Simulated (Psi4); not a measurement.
Interaction energy of CH3Cl ··· CF4 (SMILES CCl and FC(F)(F)F). Monomers: optimised at B3LYP-D3(BJ) (def2-TZVP), held rigid. Orientation: lowest of the rigid-body minima from ten starts at GFN2-xTB. Only R, the distance of the centres of mass, is varied, so the lowest point isn't the relaxed dimer.

Levels of theory: PBE/def2-TZVP, counterpoise-corrected (Psi4); PBE-D3(BJ)/def2-TZVP, counterpoise-corrected (Psi4); SAPT0/jun-cc-pVDZ, frozen core (Psi4).

Interaction energies in kcal/mol; the last columns give the difference from SAPT0:

| R / Å | PBE/def2-TZVP | PBE-D3(BJ)/def2-TZVP | SAPT0/jun-cc-pVDZ | PBE/def2-TZVP − SAPT0/jun-cc-pVDZ | PBE-D3(BJ)/def2-TZVP − SAPT0/jun-cc-pVDZ |
|---|---|---|---|---|---|
| 2.97 | 9.32 | 7.59 | 7.91 | 1.41 | -0.32 |
| 3.21 | 3.45 | 1.95 | 2.42 | 1.04 | -0.47 |
| 3.35 | 1.74 | 0.37 | 0.90 | 0.83 | -0.53 |
| 3.57 | 0.35 | -0.80 | -0.24 | 0.59 | -0.56 |
| 3.76 | -0.15 | -1.12 | -0.60 | 0.45 | -0.52 |
| 3.99 | -0.36 | -1.13 | -0.69 | 0.33 | -0.44 |
| 4.26 | -0.37 | -0.95 | -0.61 | 0.25 | -0.33 |
| 4.59 | -0.28 | -0.68 | -0.46 | 0.18 | -0.22 |
| 5.08 | -0.15 | -0.38 | -0.28 | 0.13 | -0.10 |
| 5.78 | -0.05 | -0.16 | -0.13 | 0.08 | -0.02 |
| 6.78 | -0.01 | -0.06 | -0.05 | 0.04 | 0.00 |
| 8.10 | 0.00 | -0.02 | -0.02 | 0.01 | 0.00 |

PBE/def2-TZVP is furthest from SAPT0/jun-cc-pVDZ at 2.97 (1.41 kcal/mol, above); its mean absolute difference over the points is 0.45 kcal/mol.

PBE-D3(BJ)/def2-TZVP is furthest from SAPT0/jun-cc-pVDZ at 3.57 (-0.56 kcal/mol, below); its mean absolute difference over the points is 0.29 kcal/mol.
